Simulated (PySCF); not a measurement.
Gas-phase reaction: 4 Si + CS2 ⇌ Si2C + 2 SiS

Energies from PySCF, thermal terms from the rigid-rotor harmonic-oscillator model, ideal gas at 1 bar. The comparison is the NASA 1993 polynomial table, which mixes measured and estimated data. † marks an energy on the PBE0/def2-TZVP geometry and frequencies. Open shells (unrestricted): Si (multiplicity 3); the rest are closed-shell singlets. Spin-orbit splitting is ignored; it lowers the true energy and changes the entropy of Si. For this reaction the table lies outside the span of B3LYP, CCSD(T), M06-2X, MP2, PBE0, r2SCAN, ωB97M-V, ωB97X-V in their largest bases here; which side is off was not settled. The table's entry may be an old estimate for Si2C, SiS (not checked at source).

HF/def2-TZVP† gives ΔH°(298 K) = -720.4 kJ.

Q: What does M06-2X/def2-TZVP† give, and where does the table lie?

A: M06-2X/def2-TZVP†: -1147.8 kJ. Table: -1169.4 kJ.
